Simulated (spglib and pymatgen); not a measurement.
This cell was written in a non-standard basis with a shifted origin.

```yaml
crystal:
  lattice:
    - [0.00000, -3.54321, 12.58127]
    - [10.92873, 0.00000, -12.58127]
    - [10.92873, 3.54321, -12.58127]
  atoms:
    - { symbol: Cu, position: [0.21925, 0.84397, 0.68394] }
    - { symbol: Cu, position: [0.71925, 0.01937, 0.00854] }
    - { symbol: Cu, position: [0.24285, 0.84397, 0.20754] }
    - { symbol: Cu, position: [0.36345, 0.12887, 0.14874] }
    - { symbol: Cu, position: [0.74285, 0.01937, 0.53214] }
    - { symbol: Cu, position: [0.38765, 0.94547, 0.85634] }
    - { symbol: Cu, position: [0.88765, 0.12887, 0.17294] }
    - { symbol: Cu, position: [0.86345, 0.94547, 0.83214] }
    - { symbol: O, position: [0.59875, 0.85647, 0.00564] }
    - { symbol: O, position: [0.44605, 0.77147, 0.84444] }
    - { symbol: O, position: [0.05345, 0.58847, 0.32654] }
    - { symbol: O, position: [0.50865, 0.10627, 0.86144] }
    - { symbol: O, position: [0.55345, 0.38067, 0.03434] }
    - { symbol: O, position: [0.30285, 0.58847, 0.07594] }
    - { symbol: O, position: [0.00865, 0.05787, 0.40984] }
    - { symbol: O, position: [0.79365, 0.81427, 0.64924] }
    - { symbol: O, position: [0.45395, 0.91627, 0.30104] }
    - { symbol: O, position: [0.29365, 0.77147, 0.19204] }
    - { symbol: O, position: [0.65265, 0.10627, 0.50544] }
    - { symbol: O, position: [0.31275, 0.19957, 0.16614] }
    - { symbol: O, position: [0.66075, 0.19957, 0.01414] }
    - { symbol: O, position: [0.80285, 0.38067, 0.78374] }
    - { symbol: O, position: [0.94605, 0.81427, 0.30164] }
    - { symbol: O, position: [0.09875, 0.91627, 0.44584] }
    - { symbol: O, position: [0.15265, 0.05787, 0.05384] }
    - { symbol: O, position: [0.81275, 0.15237, 0.71334] }
    - { symbol: O, position: [0.95395, 0.85647, 0.86084] }
    - { symbol: O, position: [0.16075, 0.15237, 0.56134] }
    - { symbol: Y, position: [0.97195, 0.62097, 0.37614] }
    - { symbol: Y, position: [0.47195, 0.67537, 0.82174] }
    - { symbol: Y, position: [0.54905, 0.29267, 0.45454] }
    - { symbol: Y, position: [0.13405, 0.29267, 0.53954] }
    - { symbol: Y, position: [0.04905, 0.34967, 0.89754] }
    - { symbol: Y, position: [0.55715, 0.67537, 0.40694] }
    - { symbol: Y, position: [0.63405, 0.34967, 0.98254] }
    - { symbol: Y, position: [0.05715, 0.62097, 0.96134] }
```

### Question
What is the symmetry of this crystal? Give space group, standard cell and sites.

### Answer
Orthorhombic, point group mm2, Pearson symbol oP36; the primitive cell holds 36 atoms. Sites, in one of the equivalent choices of origin:

Space group Pna2₁ (No. 33); a = 10.9287 Å, b = 3.5432 Å, c = 12.5813 Å, α = β = γ = 90.00°

```json
[
 {"atom": "Y", "site": "4a", "symmetry": "1", "x": "0.4574", "y": "0.2772", "z": "0.1724"},
 {"atom": "Y", "site": "4a", "symmetry": "1", "x": "0.2925", "y": "0.2785", "z": "0.4994"},
 {"atom": "Cu", "site": "4a", "symmetry": "1", "x": "0.2379", "y": "0.8417", "z": "0.2834"},
 {"atom": "Cu", "site": "4a", "symmetry": "1", "x": "0.0118", "y": "0.6623", "z": "0.3889"},
 {"atom": "O", "site": "4a", "symmetry": "1", "x": "0.0762", "y": "0.2714", "z": "0.0277"},
 {"atom": "O", "site": "4a", "symmetry": "1", "x": "0.0720", "y": "0.7258", "z": "0.2385"},
 {"atom": "O", "site": "4a", "symmetry": "1", "x": "0.3753", "y": "0.1461", "z": "0.3360"},
 {"atom": "O", "site": "4a", "symmetry": "1", "x": "0.1776", "y": "0.7799", "z": "0.4342"},
 {"atom": "O", "site": "4a", "symmetry": "1", "x": "0.1740", "y": "0.2736", "z": "0.6446"}
]
```

Coordinates from mp-2882 of the Materials Project (computed, not measured). By spglib and pymatgen, symprec 0.01 Å.
